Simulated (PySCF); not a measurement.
Gas-phase reaction: SeF4 + 2 HF = SeF6 + H2

Method: PySCF energies plus ideal-gas RRHO corrections (1 bar). † marks an energy on the PBE0/def2-TZVP geometry and frequencies; other levels use their own. MP2 freezes the core. 6-31G* has spherical d functions here. All species are closed-shell singlets. B3LYP is the form with VWN-RPA correlation. Se: all electrons, no relativistic terms. MP2 isn't extrapolated to the basis-set limit; its ΔH°(298 K) is 137.6 kJ in def2-SVP and 149.8 kJ in def2-TZVPP. The harmonic model lacks anharmonicity and excited electronic states, which grow with temperature; levels with a mode under 35 cm⁻¹ are left out.

```
level               ΔE electronic, kJ  ΔH°(298 K), kJ  ΔS°(298 K), J/K  ΔG°(2000 K), kJ
------------------  -----------------  --------------  ---------------  ---------------
B3LYP/6-31G*                      105              98             -212              497
M06-2X/def2-TZVP†                 131             123             -215              530
MP2/def2-SVP†                     146             138             -215              545
PBE0/def2-SVP†                    139             131             -215              538
PBE0/def2-TZVP                    164             156             -215              563
r2SCAN/def2-TZVP†                 133             125             -215              532
LDA/def2-TZVP†                    131             122             -215              529
ωB97X-V/def2-TZVP†                143             135             -215              542
```
ΔH° is lowest at B3LYP/6-31G* and highest at PBE0/def2-TZVP. No reference value is set beside these.
